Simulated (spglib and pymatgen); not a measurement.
```
La3AlC
1.0
    5.20513     0.00000     0.00000
    0.00000     5.20513     0.00000
    0.00000     0.00000     5.20513
La Al C
3 1 1
Direct
  0.50000   0.50000   0.00000
  0.00000   0.50000   0.50000
  0.50000   0.00000   0.50000
  0.00000   0.00000   0.00000
  0.50000   0.50000   0.50000
```

### Question
Give the reciprocal lattice vectors (with 2π) and the volume of the Brillouin zone.

### Answer
rows in 1/Å:
```
1.2071  0.0000  0.0000
0.0000  1.2071  0.0000
0.0000  0.0000  1.2071
```

Zone volume 1.759 Å⁻³.

### Question
Reduce the Γ-centred 5×5×5 Monkhorst–Pack mesh by symmetry and time reversal: how many points are left?

### Answer
10 of 125.

### Question
Which high-symmetry points and path would a band plot use?

### Answer
This is not unique; one that fits is the path of Hinuma et al. (seekpath, lattice type cP2): Γ–X, X–M, M–Γ, Γ–R, R–X, R–M.

```tsv
point	k1	k2	k3
Γ	0.0000	0.0000	0.0000
X	0.0000	0.5000	0.0000
M	0.5000	0.5000	0.0000
R	0.5000	0.5000	0.5000
```

The structure is the DFT-relaxed one (GGA, GGA+U or r2SCAN) of Materials Project entry mp-10600. (spglib and pymatgen; tolerance 0.01 Å.)
